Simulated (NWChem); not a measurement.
Isomers of CH$_{4}$F$_{3}$NSi, each optimised at PBE0/def2-SVP with NWChem, gas phase unless a solvent is named. Flexible species stand in one conformer each, which need not be the lowest.  Relative energies count from the lowest isomer at each level and are electronic, without zero-point energy, on those geometries.

A: NC[Si](F)(F)F
B: [Si](NC)(F)(F)F
C: N[SiH2]C(F)(F)F
D: N[Si](F)(F)CF

| quantity | A | B | C | D |
|---|---|---|---|---|
| relative energy, r2SCAN/def2-SVP (kcal/mol) | 17.5 | 0.0 | 117.2 | 40.1 |
| relative energy, PBE0/def2-SVP (kcal/mol) | 17.2 | 0.0 | 114.4 | 39.3 |
| dipole (D), PBE0/def2-SVP | 1.43 | 3.13 | 2.56 | 1.47 |
| orbital gap (eV), PBE0/def2-SVP | 8.07 | 8.77 | 8.37 | 9.29 |
